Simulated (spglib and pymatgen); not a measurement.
# NaSrCrF₆: a form to analyse

Space group P2₁/c (No. 14); a = 5.6816 Å, b = 9.3648 Å, c = 9.8449 Å, α = 90.00°, β = 93.70°, γ = 90.00°

```tsv
atom	site	symmetry	x	y	z
Na	4e	1	0.2774	0.5471	0.1024
Sr	4e	1	0.2349	0.3270	0.4906
Cr	4e	1	0.2314	0.9181	0.2642
F	4e	1	0.0011	0.5250	0.3514
F	4e	1	0.5267	0.3170	0.1263
F	4e	1	0.3200	0.0877	0.3742
F	4e	1	0.5334	0.4714	0.3631
F	4e	1	0.1359	0.7590	0.1499
F	4e	1	0.0046	0.3717	0.1077
```

Task: Treat the ions as point charges Na +1, Sr +2, Cr +3, F -1: what are the Madelung potentials and the lattice sum per formula unit?

Result: Ewald energy -104.36 eV per NaSrCrF6 (-10069 kJ/mol). Potentials: Na (4e) -11.42 V, Sr (4e) -18.03 V, Cr (4e) -30.01 V, F (4e at 0.001, 0.525, 0.351) 12.02 V, F (4e at 0.527, 0.317, 0.126) 11.73 V, F (4e at 0.320, 0.088, 0.374) 11.87 V, F (4e at 0.533, 0.471, 0.363) 11.90 V, F (4e at 0.136, 0.759, 0.150) 11.88 V, F (4e at 0.005, 0.372, 0.108) 11.80 V (zero of potential: the cell average). This is the point-charge term alone, without repulsion, polarisation or covalency.

Coordinates from mp-17259 of the Materials Project (computed, not measured). By spglib and pymatgen, symprec 0.01 Å.
